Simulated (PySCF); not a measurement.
Gas-phase reaction: CH₃NH₂ + C₂H₂ (acetylene) = NH₃ + C₃H₄ (propyne)

Energies from PySCF (xtb for GFN2), thermal terms from the rigid-rotor harmonic-oscillator model, ideal gas at 1 bar. † marks an energy on the PBE0/def2-TZVP geometry and frequencies; other levels use their own. CCSD(T) freezes the core. 6-31G* has spherical d functions here. All species are closed-shell singlets. B3LYP is the form with VWN-RPA correlation. CCSD(T) isn't extrapolated to the basis-set limit; its ΔH°(298 K) is -59.6 kJ in def2-SVP and -65.7 kJ in def2-TZVPP. The harmonic model lacks anharmonicity and excited electronic states, which grow with temperature; levels with a mode under 35 cm⁻¹ are left out. Internal rotation in CH₃NH₂ is treated as a harmonic vibration of one conformer, which makes the entropy rough.

```csv
level,"ΔE electronic, kJ","ΔH°(298 K), kJ","ΔS°(298 K), J/K","ΔG°(1600 K), kJ"
B3LYP/def2-TZVP†,-66,-67,-1,-63
BLYP/def2-TZVP†,-65,-67,-1,-62
CCSD(T)/def2-SVP†,-59,-60,-1,-56
GFN2-xTB,-40,-41,0,-39
HF/6-31G*,-55,-57,-1,-55
M06-2X/def2-TZVP†,-64,-65,-1,-61
PBE0/def2-QZVP†,-71,-72,-1,-68
PBE0/def2-SVP†,-65,-66,-1,-62
PBE0/def2-TZVP,-70,-71,-1,-67
LDA/def2-TZVP†,-74,-75,-1,-71
ωB97X-V/def2-TZVP†,-64,-65,-1,-61
```
ΔH° is lowest at LDA/def2-TZVP† and highest at GFN2-xTB. No reference value is set beside these.
